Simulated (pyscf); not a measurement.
Optimised with ωB97X-D3(BJ)/def2-SVP in PySCF.

Q: Estimate the classical barrier height and the reaction energy of :HSi–SiH₃ [singlet] + digermane (H₃Ge–GeH₃) -> H₂Si=SiH₂ + digermane (H₃Ge–GeH₃) at M06-2X/def2-TZVP. The step runs on the singlet surface, breaks H–Si, Ge–H and forms H–Si, Ge–H; take the separated reactants as zero.

A: ΔE‡ = 13.8 kcal/mol, ΔE = -4.6 kcal/mol. ωB97M-D3(BJ)/def2-TZVP gives 17.5 kcal/mol and -3.7 kcal/mol. Zero-point energy shifts the barrier by +1.4 kcal/mol. It is a concerted two-bond exchange, with an imaginary mode of 563i cm⁻¹. On the reactant side the descent ends in an adduct with a H–Si, Ge–Si contact (not fully relaxed), 19.9 kcal/mol under the separated species and 33.2 kcal/mol under the saddle at ωB97X-D3(BJ)/def2-TZVP. What is counted as formed (H–Si) is already present as a longer contact in the reactant adduct; forming that adduct is a step of its own. At ωB97X-D3(BJ) the barrier from the zero used here is 13.3 kcal/mol. This is the saddle that the search found; another between the same sides may lie lower. Elements up to Kr have no core potential and no relativistic terms here.
